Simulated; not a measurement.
A self-consistent single point of a (100) slab of SiO2 (cut from a parent of space group no. 136; 12 atoms in the cell) with the unnamed code

Method: PBE, PAW files (plane waves; the unnamed code).

The input file:

Input for the unnamed code:
```yaml
crystal:
  lattice:
    - [4.192540, 0.000000, 0.000000]
    - [0.000000, 2.678010, 0.000000]
    - [0.000000, 0.000000, 21.915495]
  atoms:
    - { symbol: Si, position: [0.000000, 0.000000, 0.452173] }
    - { symbol: Si, position: [0.500000, 0.500000, 0.356519] }
    - { symbol: O, position: [0.306000, 0.000000, 0.319409] }
    - { symbol: O, position: [0.194000, 0.500000, 0.415058] }
    - { symbol: O, position: [0.806000, 0.500000, 0.489284] }
    - { symbol: O, position: [0.694000, 0.000000, 0.393635] }
    - { symbol: Si, position: [0.000000, 0.000000, 0.643477] }
    - { symbol: Si, position: [0.500000, 0.500000, 0.547827] }
    - { symbol: O, position: [0.306000, 0.000000, 0.510711] }
    - { symbol: O, position: [0.194000, 0.500000, 0.606365] }
    - { symbol: O, position: [0.806000, 0.500000, 0.680591] }
    - { symbol: O, position: [0.694000, 0.000000, 0.584937] }
basis:
  ecutwfc: 420.0
kpoints:
  mp_grid: { grid: [5, 8, 1] }
hamiltonian:
  xc: pbe
  pseudopotentials: { paw: { folder: ./paw }, kind: paw }
scf:
  occupations: { method: fermi_dirac, width: 0.02 }
output:
  forces: true
  eigenvalues: true
  stress: true
```

Output (repeated stretches shortened):

```
WARN the atoms were moved onto the symmetric positions of the space group found under crystal.symmetry.tolerance 1.0e-5 (fractional …
WARN dft: RAYON_NUM_THREADS=1 ignored (pool sized by the plan → 1); use --threads N
Pseudopotentials: kind: paw
Pseudopotential: Si, paw, valence charge 4
Pseudopotential: O, paw, valence charge 6
Crystal: 12 atoms, lattice volume = 246.060 Å³
Basis set: ecut = 420 eV, 4863 PW (Γ), exchange–correlation on 60×36×300 points (8 copies of the dense FFT grid, shifted against one another)
Bands: 44, of which v1, the nominal top of the filled ones, is band 32 counted from 1 (31 counted from 0)
Symmetry: 4 space group operations
Space group: Pmn21 (ITA 31), of the structure as read, at distance tolerance 6.3e-5 Å
k-points: 15 of 40 (time reversal used)
Initial density: superposition of atomic densities (neutral atoms: chi_scale 0, normalization atom)
Initial wavefunctions: pseudopotential atomic-orbital guess
Eigensolver: davidson
Functional: x = pbe(κ = 0.804, μ = 0.2195149727645171), c = pbe(β = 0.06672455060314922)
SCF iter   1: F=—  HF=-7101.640122 eV  |F-HF|=—  |Δ(HF+E_count)|=         —  Δρ=1.24e-1  dr2=3.47e1  ethr=3.10e-3  ⟨swp⟩=9.6  Hψ=3987  notcnv=0  defer=14
all-band conjugate gradients solve this SCF's bands
preconditioner: auto → Resta (q_TF=auto, 2.180 Å⁻¹)
SCF iter   2: F=—  HF=-7091.701245 eV  |F-HF|=—  |Δ(HF+E_count)|=    9.94e0  Δρ=4.56e-2  dr2=1.94e0  ethr=3.10e-3  ⟨swp⟩=4.9  Hψ=2139  notcnv=0  defer=99
SCF iter   3: F=—  HF=-7091.382443 eV  |F-HF|=—  |Δ(HF+E_count)|=   3.19e-1  Δρ=1.92e-2  dr2=4.75e-1  ethr=3.03e-3  ⟨swp⟩=2.3  Hψ=1138  notcnv=0  defer=99
SCF iter   4: F=—  HF=-7091.414300 eV  |F-HF|=—  |Δ(HF+E_count)|=   3.19e-2  Δρ=1.24e-2  dr2=2.96e-1  ethr=7.43e-4  ⟨swp⟩=3.5  Hψ=1133  notcnv=0  defer=99
SCF iter   5: F=—  HF=-7091.359054 eV  |F-HF|=—  |Δ(HF+E_count)|=   5.52e-2  Δρ=1.39e-3  dr2=3.83e-3  ethr=4.63e-4  ⟨swp⟩=3.2  Hψ=1271  notcnv=0  defer=99
SCF iter   6: F=—  HF=-7091.359110 eV  |F-HF|=—  |Δ(HF+E_count)|=   5.59e-5  Δρ=5.15e-4  dr2=4.38e-4  ethr=5.99e-6  ⟨swp⟩=3.1  Hψ=1424  notcnv=0  defer=99
SCF iter   7: F=—  HF=-7091.359305 eV  |F-HF|=—  |Δ(HF+E_count)|=   1.96e-4  Δρ=1.63e-4  dr2=3.81e-5  ethr=6.84e-7  ⟨swp⟩=2.0  Hψ=1023  notcnv=0  defer=99
SCF iter   8: F=—  HF=-7091.359055 eV  |F-HF|=—  |Δ(HF+E_count)|=   2.50e-4  Δρ=3.40e-5  dr2=1.99e-6  ethr=5.95e-8  ⟨swp⟩=2.9  Hψ=1385  notcnv=0  defer=99
SCF iter   9: F=—  HF=-7091.359057 eV  |F-HF|=—  |Δ(HF+E_count)|=   1.19e-6  Δρ=1.90e-5  dr2=5.98e-7  ethr=3.11e-9  ⟨swp⟩=2.2  Hψ=1087  notcnv=0  defer=99
SCF iter  10: F=-7091.359057 eV  HF=-7091.359057 eV  |F-HF|=8.62e-9  |Δ(HF+E_count)|=   5.64e-8  Δρ=3.12e-6  dr2=1.33e-8  ethr=1.56e-10  ⟨swp⟩=20.3  Hψ=5576  notcnv=0
SCF 1 converged in 10 iterations: F = -7091.359057 eV  dr2 = 1.33e-8
SCF converged after 10 iterations
Free energy (F): -7091.359057 eV
Harris-Foulkes:  -7091.359057 eV  (|F-HF|=8.62e-9)
Internal energy: -7091.359057 eV  (E = F + TS)
E sigma→0 (E₀):  -7091.359057 eV
Fermi energy:    0.590193 eV
--- Per-component energies (eV) ---
  E_band       = -568.297156
  E_kinetic    = 1558.373921
  E_local      = -47395.655483  (includes V_loc(G=0)·N_el)
  E_nonlocal   = 498.628121
  E_hartree    = 23032.271376
  E_xc         = -806.543081
  E_vxc        = -933.936204  (∫ρ·V_xc dr)
  E_paw        = -3353.253871  (= ΣΔE_a)
  E_vpaw       = -360.252091  (= ΣTr[D̂ρ^β])
  E_aug_tail   = 0.006314  (compensation charges beyond the density's cutoff)
  E_ewald      = 19374.813646
  E_smearing   = -0.000000  (= −TS)
  E_closure    = -0.000000  (closes the sum)
  Σ components = -7091.359057   (vs F -7091.359057, Δ=0.00e0)
--- Forces (eV/Å), atoms counted from 1 ---
  atom   1  Si     0.56332074     0.00000000    -0.06253560
  atom   2  Si    -4.79368765    -0.00000000    -0.21109681
  atom   3  O      2.86121748    -0.00000000    -0.13386949
  atom   4  O     -0.12989913     0.00000000     0.45648385
  atom   5  O     -0.11948670     0.00000000    -0.10375088
  atom   6  O      1.61851956     0.00000000    -0.58768141
  atom   7  Si    -4.79368765    -0.00000000     0.21109681
  atom   8  Si     0.56332074     0.00000000     0.06253560
  atom   9  O     -0.11948670     0.00000000     0.10375088
  atom  10  O      1.61851956     0.00000000     0.58768141
  atom  11  O      2.86121748    -0.00000000     0.13386949
  atom  12  O     -0.12989913     0.00000000    -0.45648385
  max |Σ_I F_I| component: 3.14e-5 eV/Å
--- Stress (GPa, compression-positive) ---
        1.509731       0.000000       0.000000
        0.000000      -4.438147       0.000000
        0.000000       0.000000       2.348995
  P = ⅓ Tr σ = -0.1931 GPa (-1.931 kbar)
  The stress holds the Pulay correction. Without it, at fixed plane waves, as pw.x and ABINIT print it: P = -0.4082 GPa
--- Band table (eV; the first three rows and the last of 15) ---
  k-point 0: bands = ["-23.1372", "-22.3173", "-21.1511", "-19.7757", "-19.6421", "-19.3540", "-18.2342", "-18.2077", "-11.1772", "-10.0552", "-8.7043", "-7.0509", "-6.9490", "-6.1911", "-6.1391", "-5.8336", "-5.5809", "-5.3360", "-4.7984", [...]
  k-point 1: bands = ["-22.9389", "-22.1393", "-21.0128", "-19.7193", "-19.5689", "-19.2948", "-18.1267", "-18.0977", "-11.0819", "-9.9044", "-8.5868", "-7.0739", "-7.0338", "-6.9465", "-6.5683", "-6.0182", "-5.6108", "-5.3935", "-5.3364", [...]
  k-point 2: bands = ["-22.3723", "-21.6431", "-20.6566", "-19.6849", "-19.3674", "-19.1742", "-17.8429", "-17.8142", "-10.9101", "-9.5903", "-8.5148", "-8.3777", "-7.7643", "-7.5582", "-7.3323", "-6.2848", "-6.2062", "-6.1357", "-5.6720", [...]
  k-point 14: bands = ["-20.4498", "-20.4498", "-20.3254", "-20.3254", "-19.1996", "-19.1996", "-17.4337", "-17.4337", "-11.1311", "-11.1311", "-10.2277", "-10.2277", "-8.6394", "-8.6394", "-7.5445", "-7.5445", "-6.9064", "-6.9064", "-5.8807", [...]
```

The run converged in 10 iterations.

The starting cell has typed, rounded lattice constants, without a prior relaxation at this level. The slab is cut from that crystal, and its faces are unrelaxed. Its lattice was rescaled by up to half a per cent. Spin polarisation is off, though cut faces can carry moments; a gap of a slab can lie between surface states. Forces in this geometry exceed 1 eV/Å.
